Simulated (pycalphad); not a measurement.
**Effect of W content in Al-W**

All values are pycalphad results on the COST 507 light-alloy database (1999) (1 atm), not direct measurements. The data set is of 1999 and partly superseded. Amounts are mole fractions of atoms.

Task: One of these alloys has its liquidus at 841 °C, its solidus at 660 °C, and holds LIQUID 0.98, AL12W 0.02 at 677 °C. Which?
(A) Al-0.69W (at.%)
(B) Al-0.17W (at.%)
(C) Al-0.92W (at.%)

Result: B, Al-0.17W (at.%). The others: Al-0.69W (at.%), liquidus 998, solidus 660; Al-0.92W (at.%), liquidus 1035, solidus 660

Database names, with the compositions (at.%) that they take in these runs: AL12W: Al 92 W 8.
